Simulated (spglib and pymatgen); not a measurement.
This cell was written in a non-standard basis with a shifted origin.

```yaml
crystal:
  lattice:
    - [-8.83915, -3.31779, 9.49960]
    - [-1.52166, -2.74834, 7.06574]
    - [4.69609, 5.31598, 3.07907]
  atoms:
    - { symbol: Cl, position: [0.44206, 0.27440, 0.76259] }
    - { symbol: Cl, position: [0.92786, 0.30280, 0.24839] }
    - { symbol: Cl, position: [0.92786, 0.30280, 0.76259] }
    - { symbol: Cl, position: [0.41366, 0.81700, 0.24839] }
    - { symbol: Cl, position: [0.92786, 0.78860, 0.24839] }
    - { symbol: Cl, position: [0.92786, 0.78860, 0.76259] }
    - { symbol: Cs, position: [0.42786, 0.29570, 0.25549] }
    - { symbol: Cs, position: [0.42786, 0.79570, 0.75549] }
    - { symbol: Na, position: [0.92786, 0.04570, 0.50549] }
    - { symbol: Tb, position: [0.92786, 0.54570, 0.00549] }
```

Problem. Determine the space group and list the independent atoms.

Solution. Cubic, point group m-3m, Pearson symbol cF40; the primitive cell holds 10 atoms. Sites, in one of the equivalent choices of origin:

Space group Fm-3m (No. 225); a = b = c = 10.9356 Å, α = β = γ = 90.00°

```csv
atom,site,symmetry,x,y,z
Cs,8c,-43m,0.2500,0.2500,0.2500
Na,4b,m-3m,0.5000,0.5000,0.5000
Tb,4a,m-3m,0.0000,0.0000,0.0000
Cl,24e,4m.m,0.0000,0.0000,0.2429
```

Structure: Materials Project mp-568670, relaxed with DFT. By spglib and pymatgen, symprec 0.01 Å.
